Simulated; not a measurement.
Input for BeGe2H6, SMILES [Be]([GeH3])[GeH3], PBE0/def2-SVPD. The structure is a stationary point at PBE-D3(BJ)/def2-SVP. The structure was generated by enumeration; whether it is a known compound was not checked.

Input for the program:
```yaml
crystal:
  periodic: [false, false, false]
  atoms:
    - {symbol: Be, position_ang: [0.00000000, -0.00000000, -0.00000000]}
    - {symbol: Ge, position_ang: [0.00000000, -0.00000000, -2.20896321]}
    - {symbol: H, position_ang: [1.43336537, -0.03728306, -2.81664850]}
    - {symbol: H, position_ang: [-0.74897077, -1.22268930, -2.81664850]}
    - {symbol: H, position_ang: [-0.68439461, 1.25997237, -2.81664850]}
    - {symbol: Ge, position_ang: [0.00000000, 0.00000000, 2.20896321]}
    - {symbol: H, position_ang: [1.43336537, 0.03728306, 2.81664851]}
    - {symbol: H, position_ang: [-0.74897077, 1.22268930, 2.81664850]}
    - {symbol: H, position_ang: [-0.68439461, -1.25997236, 2.81664851]}
basis:
  gaussian:
    orbitals: def2-SVPD
hamiltonian:
  xc: {name: PBE0}
```

Program output:

```
WARN dft: RAYON_NUM_THREADS=1 ignored (pool sized by the plan → 1); use --threads N
Functional definition: PBE0
integrals: 0.08 GiB planned
1424 factors; their error is unknown
mean field: 0.66 GiB planned
mean field evaluation 1: about -113504.2113 eV, gradient 1.8e1 eV
mean field evaluation 2: about -113504.5802 eV, gradient 1.3e1 eV
mean field evaluation 4: about -113504.8784 eV, gradient 4.5e-1 eV
mean field evaluation 8: about -113505.2261 eV, gradient 1.3e-1 eV
mean field -113505.22607903 eV, -4171.2401217990 hartree, gradient 7.0e-5 eV, S^2 0.000000; 0 other end points of the search recorded, 0 dependent functions left out
reference -113505.22613304 eV, -4171.2401237836 hartree; 37, 37 occupied and 99, 99 virtual orbitals, 1424 factors
Total energy: -113505.22613304 eV, -4171.2401237836 hartree
```

The calculation finished and met its thresholds.

Cost: about 4 core-seconds (a rough figure).
